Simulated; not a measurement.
Output of an unnamed-code run (abridged):

```
WARN basis.ecutwfc = 420 eV, the default
WARN dft: RAYON_NUM_THREADS=1 ignored (pool sized by the plan → 1); use --threads N
Pseudopotentials: kind: paw
Pseudopotential: Sr, paw, valence charge 10
Pseudopotential: Te, paw, valence charge 16
Crystal: 2 atoms, lattice volume = 77.597 Å³
Basis set: ecut = 420 eV, 1471 PW (Γ), exchange–correlation on 72×72×72 points (8 copies of the dense FFT grid, shifted against one another)
Bands: 17, of which v1, the nominal top of the filled ones, is band 13 counted from 1 (12 counted from 0)
Symmetry: 48 space group operations
Space group: Fm-3m (ITA 225), of the structure as read, at distance tolerance 4.3e-5 Å
k-points: 35 of 729
Initial density: superposition of atomic densities (chi_scale 0.1, normalization cell, long waves kept (reshape's long-wave potential 0.00 eV rms))
Initial wavefunctions: pseudopotential atomic-orbital guess
Eigensolver: davidson
Functional: x = pbe(κ = 0.804, μ = 0.2195149727645171), c = pbe(β = 0.06672455060314922)
SCF iter   1: F=—  HF=-10528.163009 eV  |F-HF|=—  |Δ(HF+E_count)|=         —  Δρ=2.89e-2  dr2=1.14e0  ethr=3.10e-3  ⟨swp⟩=6.4  Hψ=3333  notcnv=0  defer=48
all-band conjugate gradients solve this SCF's bands
preconditioner: auto → none
SCF iter   2: F=—  HF=-10527.781784 eV  |F-HF|=—  |Δ(HF+E_count)|=   3.81e-1  Δρ=1.05e-2  dr2=1.23e-1  ethr=3.10e-3  ⟨swp⟩=3.4  Hψ=1660  notcnv=0  defer=26
SCF iter   3: F=—  HF=-10527.779953 eV  |F-HF|=—  |Δ(HF+E_count)|=   1.83e-3  Δρ=5.45e-3  dr2=1.89e-2  ethr=4.72e-4  ⟨swp⟩=2.9  Hψ=862  notcnv=0  defer=64
SCF iter   4: F=—  HF=-10527.791307 eV  |F-HF|=—  |Δ(HF+E_count)|=   1.14e-2  Δρ=7.93e-4  dr2=4.62e-4  ethr=7.26e-5  ⟨swp⟩=2.1  Hψ=816  notcnv=0  defer=63
SCF iter   5: F=—  HF=-10527.791587 eV  |F-HF|=—  |Δ(HF+E_count)|=   2.80e-4  Δρ=1.20e-4  dr2=5.45e-6  ethr=1.78e-6  ⟨swp⟩=2.5  Hψ=1018  notcnv=0  defer=64
SCF iter   6: F=—  HF=-10527.791595 eV  |F-HF|=—  |Δ(HF+E_count)|=   8.08e-6  Δρ=1.72e-5  dr2=8.01e-8  ethr=3.85e-10  ⟨swp⟩=10.8  Hψ=4835  notcnv=0
SCF iter   7: F=-10527.791596 eV  HF=-10527.791596 eV  |F-HF|=1.51e-9  |Δ(HF+E_count)|=   1.25e-7  Δρ=1.17e-6  dr2=7.53e-10  ethr=3.08e-10  ⟨swp⟩=3.8  Hψ=2602  notcnv=0
SCF 1 converged in 7 iterations: F = -10527.791596 eV  dr2 = 7.53e-10
SCF converged after 7 iterations
Free energy (F): -10527.791596 eV
Harris-Foulkes:  -10527.791596 eV  (|F-HF|=1.51e-9)
Internal energy: -10527.791596 eV  (E = F + TS)
E sigma→0 (E₀):  -10527.791596 eV
Fermi energy:    6.189024 eV
--- Per-component energies (eV) ---
  E_band       = -386.237759
  E_kinetic    = 404.412748
  E_local      = -2538.292908  (includes V_loc(G=0)·N_el)
  E_nonlocal   = 300.383006
  E_hartree    = 1074.251231
  E_xc         = -297.371913
  E_vxc        = -257.102084  (∫ρ·V_xc dr)
  E_paw        = -7364.708552  (= ΣΔE_a)
  E_vpaw       = -444.140942  (= ΣTr[D̂ρ^β])
  E_aug_tail   = 0.000073  (compensation charges beyond the density's cutoff)
  E_ewald      = -2106.465282
  E_smearing   = -0.000000  (= −TS)
  E_closure    = -0.000000  (closes the sum)
  Σ components = -10527.791596   (vs F -10527.791596, Δ=0.00e0)
--- Forces (eV/Å), atoms counted from 1 ---
  atom   1  Sr     0.00000000    -0.00000000    -0.00000000
  atom   2  Te    -0.00000000     0.00000000    -0.00000000
  max |Σ_I F_I| component: 2.89e-28 eV/Å
--- Stress (GPa, compression-positive) ---
       -0.714319       0.000000       0.000000
       -0.000000      -0.714319      -0.000000
       -0.000000      -0.000000      -0.714319
  P = ⅓ Tr σ = -0.7143 GPa (-7.143 kbar)
  The stress holds the Pulay correction. Without it, at fixed plane waves, as pw.x and ABINIT print it: P = -0.7231 GPa
--- Band table (eV; the first three rows and the last of 35) ---
  k-point 0: bands = ["-28.8765", "-28.8765", "-28.8670", "-28.8670", "-28.8670", "-28.5620", "-10.5419", "-10.5419", "-10.5419", "-3.6394", "6.1890", "6.1890", "6.1890", "8.8371", "9.5240", "9.5240", "9.5240"]
  k-point 1: bands = ["-28.8765", "-28.8765", "-28.8670", "-28.8669", "-28.8669", "-28.5617", "-10.5540", "-10.5424", "-10.5424", "-3.5803", "5.6630", "6.0273", "6.0273", "9.2250", "9.6818", "9.6818", "9.7553"]
  k-point 2: bands = ["-28.8765", "-28.8765", "-28.8669", "-28.8669", "-28.8669", "-28.5607", "-10.5842", "-10.5437", "-10.5437", "-3.4253", "4.7620", "5.6897", "5.6897", "9.3731", "10.0870", "10.0870", "10.8431"]
  k-point 34: bands = ["-28.8817", "-28.8764", "-28.8669", "-28.8668", "-28.8666", "-28.5524", "-10.5984", "-10.5857", "-10.5703", "-3.1513", "4.4565", "4.8200", "4.9361", "9.7952", "10.3797", "10.7552", "11.8107"]
```

The structure:

```xyz
2
Lattice="0.0000 3.3854 3.3854 3.3854 0.0000 3.3854 3.3854 3.3854 0.0000" Properties=species:S:1:pos:R:3 pbc="T T T"
Sr     0.0000     0.0000     0.0000
Te     3.3854     3.3854     3.3854
```

Q: Reconstruct the input of this run.

A: Other spellings and defaults could give the same log, and not every line can be read from it. The input that was run (DFT, PBE, plane waves, PAW files):

Input for the unnamed code:
```yaml
# SrTe
crystal:
  lattice:
    - [0.00000000, 3.38536600, 3.38536600]
    - [3.38536600, 0.00000000, 3.38536600]
    - [3.38536600, 3.38536600, 0.00000000]
  atoms:
    - { symbol: Sr, position_ang: [0.00000000, 0.00000000, 0.00000000] }
    - { symbol: Te, position_ang: [3.38536600, 3.38536600, 3.38536600] }
kpoints:
  mp_grid: { grid: [9, 9, 9] }
hamiltonian:
  xc: pbe
  pseudopotentials: { paw: { folder: ./paw }, kind: paw }
scf:
  occupations: { method: fixed }
output:
  forces: true
  eigenvalues: true
  stress: true
```

The starting cell comes from a database of computed structures (which also holds hypothetical and non-ambient phases and stackings), without a prior relaxation at this level. Its lattice was rescaled by a random factor within 2.5 % of one. Spin-orbit coupling is off. The unnamed code's pressure includes its estimate of the finite-basis (Pulay) stress.

The unnamed code is a first-principles code.
